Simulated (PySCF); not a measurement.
B3LYP has the VWN-RPA correlation part, as in Gaussian. Delta-SCF ions had no search for a lower state. Excitations are Tamm–Dancoff values on a coarser integration grid. The basis has no diffuse functions, so Rydberg states are missing or too high.

Cartesian coordinates (Å):
SMILES: N#CCC=O
```xyz
8

N      2.2511    -0.4475     1.0247
C      1.3471    -0.0296     0.4509
C      0.1714     0.4556    -0.2555
C     -1.0470    -0.4495    -0.0572
O     -1.8828    -0.5905    -0.9020
H      0.3686     0.5605    -1.3230
H     -0.0931     1.4461     0.1324
H     -1.1153    -0.9451     0.9296
```
Charge 0, spin multiplicity 1.

What is the computed vertical ionisation energy (Delta-SCF), S1–T1 gap (TDA) and S1 excitation (TDA) (B3LYP-D3(BJ)/def2-TZVP (PySCF))?


```json
{
  "vertical ionisation energy (Delta-SCF)": "10.80 eV",
  "S1–T1 gap (TDA)": "0.63 eV",
  "S1 excitation (TDA)": "4.32 eV"
}
```
